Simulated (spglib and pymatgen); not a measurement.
# LiTiO₂: a form to analyse

The cell below is in an arbitrary setting: basis, origin, orientation and order of atoms are not standard.

```
CELL_PARAMETERS angstrom
     10.64790    -1.44949     3.73891
     -1.93458    -1.30419     1.68325
      3.53043    -0.24505    -3.50807
ATOMIC_POSITIONS crystal
  Li 0.80248 0.14837 0.07290
  Li 0.30248 0.14837 0.57290
  O  0.93159 0.14837 0.61046
  O  0.43159 0.14837 0.77713
  O  0.67337 0.14837 0.53535
  O  0.17337 0.14837 0.36868
  Ti 0.55248 0.14837 0.98957
  Ti 0.05248 0.14837 0.15624
```

Task: Find the space group, the conventional cell and the occupied Wyckoff positions.

Result: Hexagonal, point group 6/mmm, Pearson symbol hP8; the primitive cell holds 8 atoms. Sites, in one of the equivalent choices of origin:

Space group P6₃/mmc (No. 194); a = b = 2.877 Å, c = 10.229 Å, α = β = 90.00°, γ = 120.00°

```tsv
atom	site	symmetry	x	y	z
Li	2a	-3m.	0.0000	0.0000	0.0000
Ti	2c	-6m2	0.3333	0.6667	0.2500
O	4f	3m.	0.6667	0.3333	0.1291
```

Structure: Materials Project mp-764648, relaxed with DFT. Worked out with spglib and pymatgen to 0.01 Å.
